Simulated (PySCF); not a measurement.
Gas-phase reaction: 4 C3H4 (allene) ⇌ 5 C2H2 (acetylene) + 2 CH3

Computed with PySCF (xtb for GFN2) and rigid-rotor harmonic-oscillator thermochemistry at 1 bar. The comparison is the NASA 1993 polynomial table, which mixes measured and estimated data. † marks an energy on the PBE0/def2-TZVP geometry and frequencies; other levels use their own. MP2 freezes the core. 6-31G* has spherical d functions here. Open shells (unrestricted): CH3 (multiplicity 2); the rest are closed-shell singlets. GFN2 has no spin-polarisation term. B3LYP is the form with VWN-RPA correlation. MP2 isn't extrapolated to the basis-set limit; its ΔH°(298 K) is 657.2 kJ in def2-SVP and 647.9 kJ in def2-TZVPP. The harmonic model lacks anharmonicity and excited electronic states, which grow with temperature; levels with a mode under 35 cm⁻¹ are left out.

ΔH° and ΔS° at 298 K: table 671 kJ, 418 J/K; B3LYP/6-31G* 803 kJ, 431 J/K; B3LYP/def2-TZVP† 722 kJ, 420 J/K; GFN2-xTB 853 kJ, 421 J/K; HF/def2-TZVP† 528 kJ, 420 J/K; MP2/def2-TZVPP† 648 kJ, 420 J/K.

**Question.** With the heat capacities included, give log10 K at 600, 1000, 1600, 1800, 2000 K for each.

**Answer.** 
| T (K) | table | B3LYP/6-31G* | B3LYP/def2-TZVP† | GFN2-xTB | HF/def2-TZVP† | MP2/def2-TZVPP† |
|---|---|---|---|---|---|---|
| 600 | -36.1 | -46.8 | -40.4 | -51.8 | -23.5 | -33.9 |
| 1000 | -12.2 | -18.2 | -14.8 | -21.6 | -4.6 | -10.9 |
| 1600 | 1.1 | -2.2 | -0.4 | -4.8 | 5.9 | 2.0 |
| 1800 | 3.5 | 0.7 | 2.2 | -1.7 | 7.8 | 4.3 |
| 2000 | 5.5 | 3.0 | 4.3 | 0.7 | 9.3 | 6.2 |
Ten kJ in ΔG° is worth 0.87 decades in K at 600 K and 0.26 at 2000 K. Holding ΔH° and ΔS° at their 298 K values would give 4.3 (table), 1.5 (B3LYP/6-31G*), 3.1 (B3LYP/def2-TZVP†) at 2000 K.
